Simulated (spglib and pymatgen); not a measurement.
## Na3GdBr6: one structure

```yaml
crystal:
  lattice:
    - [7.19960, 0.00000, 0.00000]
    - [0.00000, 7.70287, 0.00000]
    - [-6.97195, 0.00000, 10.77325]
  atoms:
    - { symbol: Na, position: [0.70589, 0.91502, 0.73645] }
    - { symbol: Na, position: [0.29411, 0.08498, 0.26355] }
    - { symbol: Na, position: [0.29411, 0.41502, 0.76355] }
    - { symbol: Na, position: [0.70589, 0.58498, 0.23645] }
    - { symbol: Na, position: [0.50000, 0.00000, 0.00000] }
    - { symbol: Na, position: [0.50000, 0.50000, 0.50000] }
    - { symbol: Gd, position: [0.00000, 0.50000, 0.00000] }
    - { symbol: Gd, position: [0.00000, 0.00000, 0.50000] }
    - { symbol: Br, position: [0.61199, 0.82024, 0.43444] }
    - { symbol: Br, position: [0.38801, 0.17976, 0.56556] }
    - { symbol: Br, position: [0.38801, 0.32024, 0.06556] }
    - { symbol: Br, position: [0.61199, 0.67976, 0.93444] }
    - { symbol: Br, position: [0.90488, 0.56605, 0.75773] }
    - { symbol: Br, position: [0.09512, 0.43395, 0.24227] }
    - { symbol: Br, position: [0.09512, 0.06605, 0.74227] }
    - { symbol: Br, position: [0.90488, 0.93395, 0.25773] }
    - { symbol: Br, position: [0.74934, 0.19008, 0.91790] }
    - { symbol: Br, position: [0.25066, 0.80992, 0.08210] }
    - { symbol: Br, position: [0.25066, 0.69008, 0.58210] }
    - { symbol: Br, position: [0.74934, 0.30992, 0.41790] }
```

Q: Compute the reciprocal basis b1, b2, b3 (a_i·b_j = 2π δ_ij).

A: rows in 1/Å:
```
0.8727  0.0000  0.5648
0.0000  0.8157  0.0000
0.0000  0.0000  0.5832
```

Zone volume 0.4152 Å⁻³.

Q: Reduce the Γ-centred 8×6×4 Monkhorst–Pack mesh by symmetry and time reversal: how many points are left?

A: 72 of 192.

Coordinates from mp-619747 of the Materials Project (computed, not measured). (spglib and pymatgen; tolerance 0.01 Å.)
